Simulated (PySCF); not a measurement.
Gas-phase reaction: 4 H₃SiSiCl₃ + 3 H₂ ⇌ 6 SiH₂Cl₂ + Si₂H₆

Method: PySCF energies plus ideal-gas RRHO corrections (1 bar). † marks an energy on the PBE0/def2-TZVP geometry and frequencies; other levels use their own. CCSD(T) freezes the core. 6-31G* has spherical d functions here. All species are closed-shell singlets. B3LYP is the form with VWN-RPA correlation. H₃SiSiCl₃: computed as isolated molecules; such fragments, hydroxides, amides, oligomers or adducts are transient or little studied in the gas. CCSD(T) isn't extrapolated to the basis-set limit. The harmonic model lacks anharmonicity and excited electronic states, which grow with temperature; levels with a mode under 35 cm⁻¹ are left out. Internal rotation in H₃SiSiCl₃, Si₂H₆ is treated as a harmonic vibration of one conformer, which makes the entropy rough.

ΔH° and ΔS° at 298 K: B3LYP/def2-TZVP† -63 kJ, 98 J/K; CCSD(T)/def2-SVP† -49 kJ, 98 J/K; HF/6-31G* -147 kJ, 116 J/K.

Task: With the heat capacities included, give log10 K (1 bar) at 500, 600, 800, 1200, 2000 K from B3LYP/def2-TZVP†, CCSD(T)/def2-SVP†, HF/6-31G*.

Result: 
| T (K) | B3LYP/def2-TZVP† | CCSD(T)/def2-SVP† | HF/6-31G* |
|---|---|---|---|
| 500 | 11.2 | 9.7 | 20.8 |
| 600 | 9.7 | 8.5 | 17.9 |
| 800 | 7.7 | 6.8 | 14.0 |
| 1200 | 5.5 | 4.9 | 9.9 |
| 2000 | 3.5 | 3.2 | 6.4 |
